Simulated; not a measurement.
A run for the program: R-r2SCAN/def2-TZVPP on GeH4Se2 (SMILES [SeH][GeH2][SeH]), a point of a torsion scan.

Input for the program:
```yaml
crystal:
  periodic: [false, false, false]
  atoms:
    - {symbol: Se, position_ang: [-1.89753531, 0.90374933, -0.12192310]}
    - {symbol: Ge, position_ang: [-0.22149576, -0.73257115, -0.00934971]}
    - {symbol: Se, position_ang: [1.50261422, -0.53742426, -1.58709820]}
    - {symbol: H, position_ang: [-0.98603690, 1.99709809, 0.11103152]}
    - {symbol: H, position_ang: [-0.89431093, -2.06274969, -0.26304270]}
    - {symbol: H, position_ang: [0.36384422, -0.77961414, 1.39600108]}
    - {symbol: H, position_ang: [1.88914477, 0.78209827, -1.15174415]}
basis:
  gaussian:
    orbitals: def2-TZVPP
hamiltonian:
  xc: {name: r2SCAN}
scf: {lower_state_search: off}
```

The log:

```
WARN dft: RAYON_NUM_THREADS=1 ignored (pool sized by the plan → 1); use --threads N
Functional definition: r2SCAN
these checks for a lower state are left out or cut short: stability, starts, cluster_reference, orbital_swaps, neighbouring_geometries, increment
integrals: 0.16 GiB planned
1368 factors; their error is unknown
mean field: 0.89 GiB planned
mean field evaluation 1: about -187282.5365 eV, gradient 2.3e1 eV
mean field evaluation 2: about -187282.8049 eV, gradient 2.4e1 eV
mean field evaluation 4: about -187283.3191 eV, gradient 1.2e0 eV
mean field evaluation 8: about -187283.2578 eV, gradient 1.9e-1 eV
mean field evaluation 16: about -187283.2578 eV, gradient 1.0e-5 eV
mean field -187283.25784937 eV, -6882.5327808128 hartree, gradient 2.4e-6 eV, S^2 0.000000; 0 other end points of the search recorded, 0 dependent functions left out
reference -187283.25786041 eV, -6882.5327812183 hartree; 52, 52 occupied and 148, 148 virtual orbitals, 1368 factors
Total energy: -187283.25786041 eV, -6882.5327812183 hartree
Checks for a lower state left out: stability, starts, cluster_reference, orbital_swaps, neighbouring_geometries, increment
```

The calculation finished and met its thresholds.

Cost: around 8 core-seconds (rough).
